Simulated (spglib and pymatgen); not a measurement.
**Ba2MgGe2O7 in P-42₁m**

```cif
data_Ba4Ge4Mg2O14
_chemical_formula_sum 'Ba4 Mg2 Ge4 O14'
_space_group_name_H-M_alt 'P-421m'
_space_group_IT_number 113
_space_group_name_Hall 'P -4 2ab'
_cell_length_a 8.40782
_cell_length_b 8.40782
_cell_length_c 5.58376
_cell_angle_alpha 90.000
_cell_angle_beta 90.000
_cell_angle_gamma 90.000
loop_
_atom_site_label
_atom_site_type_symbol
_atom_site_symmetry_multiplicity
_atom_site_Wyckoff_symbol
_atom_site_fract_x
_atom_site_fract_y
_atom_site_fract_z
_atom_site_occupancy
Ba1 Ba 4 e 0.16470 0.33530 0.49142 1
Mg1 Mg 2 a 0.00000 0.00000 0.00000 1
Ge1 Ge 4 e 0.35899 0.14101 0.04186 1
O1 O 2 c 0.50000 0.00000 0.16002 1
O2 O 4 e 0.13852 0.63852 0.26820 1
O3 O 8 f 0.18302 0.07877 0.18511 1
```

Question: How many optical modes are there at Γ, of which symmetry, and which show in IR and Raman spectra?

Answer: Point group -42m, 24 atoms in the primitive cell, 72 modes. Γ = 10A1 + 6A2 + 7B1 + 11B2 + 19E. Acoustic: B2 + E. IR active: 10B2 + 18E. Raman active: 10A1 + 7B1 + 10B2 + 18E. Silent: 6A2. (Labels as in phonopy's character tables, standard setting.)

Structure: Materials Project mp-1190545, relaxed with DFT. (spglib and pymatgen; tolerance 0.01 Å.)
